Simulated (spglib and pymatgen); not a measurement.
```cif
data_Er6Tm2
_chemical_formula_sum 'Er6 Tm2'
_space_group_name_H-M_alt 'P63/mmc'
_space_group_IT_number 194
_space_group_name_Hall '-P 6c 2c'
_cell_length_a 7.08967
_cell_length_b 7.08967
_cell_length_c 5.69342
_cell_angle_alpha 90.000
_cell_angle_beta 90.000
_cell_angle_gamma 120.000
loop_
_atom_site_label
_atom_site_type_symbol
_atom_site_symmetry_multiplicity
_atom_site_Wyckoff_symbol
_atom_site_fract_x
_atom_site_fract_y
_atom_site_fract_z
_atom_site_occupancy
Er1 Er 6 h 0.16688 0.33377 0.25000 1
Tm1 Tm 2 d 0.66667 0.33333 0.25000 1
```

### Question
How many optical modes are there at Γ, of which symmetry, and which show in IR and Raman spectra?

### Answer
Point group 6/mmm, 8 atoms in the primitive cell, 24 modes. Γ = A1g + A2g + 2B1g + E1g + 3E2g + 2A2u + B1u + B2u + 3E1u + E2u. Acoustic: A2u + E1u. IR active: A2u + 2E1u. Raman active: A1g + E1g + 3E2g. Silent: A2g + 2B1g + B1u + B2u + E2u. (Labels as in phonopy's character tables, standard setting.)

### Question
Can this crystal be polar, piezoelectric or chiral, and how many independent tensor components has it?

### Answer
* **Point group**: 6/mmm
* **Centre of inversion**: yes
* **Chiral (Sohncke) group**: no
* **Spontaneous polarisation**: forbidden
* **Dielectric tensor**: 2 independent; non-zero ε11, ε22, ε33
* **Piezoelectric tensor**: all zero
* **Elastic tensor**: 5 independent; non-zero C11, C12, C13, C22, C23, C33, C44, C55, C66

(Cartesian frame: a along x, b in the xy plane; Voigt indices.)

The structure is the DFT-relaxed one (GGA, GGA+U or r2SCAN) of Materials Project entry mp-1184192. (spglib and pymatgen; tolerance 0.01 Å.)
